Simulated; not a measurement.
Species: AlH2, charge -1, multiplicity 1. 
Structure (B3LYP-D3(BJ)/def2-TZVP minimum search):
```xyz
3

Al     0.1469     0.0290     0.0457
H     -0.7440    -1.4005    -0.2065
H     -1.1663     1.0235    -0.3871
```
Charge -1, spin multiplicity 1.

Total electronic energies in hartree. Correlated levels leave the core frozen unless marked. Spin-orbit coupling is left out. Non-relativistic. CBS(X,Y): correlation extrapolated as X^-3; Hartree-Fock from the larger set.

The Hartree-Fock reference is unstable (checked in the largest basis), which strains HF and MP2. 

| level | program | energy (Eh) |
|---|---|---|
| r2SCAN-D3(BJ)/def2-TZVPD | unnamed code + dftd3 | -243.56374 |
| PBE0/6-31G* | unnamed code | -243.45014 |
| BHLYP-D3(BJ)/def2-TZVPD | unnamed code + dftd3 | -243.59583 |
| wB97X-V/def2-TZVPD | unnamed code | -243.55318 |
| CCSD/def2-TZVPPD | unnamed code | -243.15440 |
| CCSD(T)/6-31G | unnamed code | -243.04697 |
| CCSD(T)/cc-pwCVTZ | unnamed code | -243.15935 |
| CCSD(T)/aug-cc-pV(Q+d)Z | unnamed code | -243.17078 |
| CCSD(T)/CBS(aug-cc-pV(T+d)Z,aug-cc-pV(Q+d)Z) | unnamed code | -243.1730 |

Totals of different functionals don't rank their quality; only differences between species are comparable.
